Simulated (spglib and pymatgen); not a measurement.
Space group P-3m1 (No. 164); a = b = 6.286 Å, c = 4.841 Å, α = β = 90.00°, γ = 120.00°

| atom | site | symmetry | x | y | z |
|---|---|---|---|---|---|
| Sn | 1a | -3m. | 0.0000 | 0.0000 | 0.0000 |
| H | 2d | 3m. | 0.6667 | 0.3333 | 0.1532 |
| H | 6i | .m. | 0.4893 | 0.2447 | 0.4425 |
| N | 2d | 3m. | 0.6667 | 0.3333 | 0.3651 |
| F | 6i | .m. | 0.1525 | 0.3050 | 0.2327 |

In the conventional cell, repeated periodically, the N atom at (0.6667, 0.3333, 0.3651) of the first cell is removed; no atom relaxes.

Question: What space group results, and how do the sites split?

Answer: Trigonal, point group 3m (order 6, from 12), Pearson symbol hP16. Geometry alone; nothing is said of energy. Sites in one of the equivalent settings:

Space group P3m1 (No. 156); a = b = 6.2864 Å, c = 4.8407 Å, α = β = 90.00°, γ = 120.00°

```json
[
 {"atom": "Sn", "site": "1a", "symmetry": "3m.", "x": "0.0000", "y": "0.0000", "z": "0.0000"},
 {"atom": "H", "site": "1b", "symmetry": "3m.", "x": "0.3333", "y": "0.6667", "z": "0.8468"},
 {"atom": "H", "site": "1c", "symmetry": "3m.", "x": "0.6667", "y": "0.3333", "z": "0.1532"},
 {"atom": "H", "site": "3d", "symmetry": ".m.", "x": "0.2447", "y": "0.4893", "z": "0.5575"},
 {"atom": "H", "site": "3d", "symmetry": ".m.", "x": "0.4893", "y": "0.2447", "z": "0.4425"},
 {"atom": "N", "site": "1b", "symmetry": "3m.", "x": "0.3333", "y": "0.6667", "z": "0.6349"},
 {"atom": "F", "site": "3d", "symmetry": ".m.", "x": "0.3050", "y": "0.1525", "z": "0.7673"},
 {"atom": "F", "site": "3d", "symmetry": ".m.", "x": "0.1525", "y": "0.3050", "z": "0.2327"}
]
```

The structure is the DFT-relaxed one (GGA, GGA+U or r2SCAN) of Materials Project entry mp-24113. Analysis: spglib and pymatgen, 0.01 Å.
